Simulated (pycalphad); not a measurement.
Source of the numbers: pycalphad with the COST 507 light-alloy database (1999); pressure 1 atm. These are 1990s assessments: newer ones move some temperatures and phases.

# Al-21.99Sn (wt.%): equilibrium cooling sequence

```csv
T (K),phases above,phases below
902.0,LIQUID,FCC_A1 + LIQUID
502.4,FCC_A1 + LIQUID,BCT_A5 + FCC_A1
```

Changes were sought between steps of 20 K, so a narrower field can be missed.

FCC_A1 is fcc; BCT_A5 is bct (Sn).
